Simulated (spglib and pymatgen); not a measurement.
Hf6Al16Os7: one structure

A powder of Hf6Al16Os7 is cubic.

Simulated powder pattern, Mo Kα, λ = 0.71073 Å (kinematic, ideal powder, no thermal factors, no anomalous dispersion; the 18 strongest lines at most, above 1 %, up to 2θ = 45°):

```tsv
2θ (°)	I/Imax (%)
9.36	15
13.26	79
14.45	25
16.26	25
17.25	33
18.79	100
22.07	16
23.07	18
25.61	18
26.70	14
27.33	13
28.35	15
29.14	12
29.92	23
32.85	20
34.74	13
34.90	13
39.93	18
```

Task: Assign Miller indices and find the cell.

Result: Centring F, a = b = c = 12.3138 Å, α = β = γ = 90.00°. Lines: 9.36° (220), 13.26° (400), 14.45° (331), 16.26° (422), 17.25° (333)+(511), 18.79° (440), 22.07° (622), 23.07° (444), 25.61° (731)+(553), 26.70° (800), 27.33° (733), 28.35° (822)+(660), 29.14° (662), 29.92° (840), 32.85° (844), 34.74° (773)+(951), 34.90° (10 2 2)+(666), 39.93° (10 6 2). The structure behind the pattern has space group Fm-3m (No. 225); the lines alone need not fix it.

Coordinates from mp-973769 of the Materials Project (computed, not measured). By spglib and pymatgen, symprec 0.01 Å.
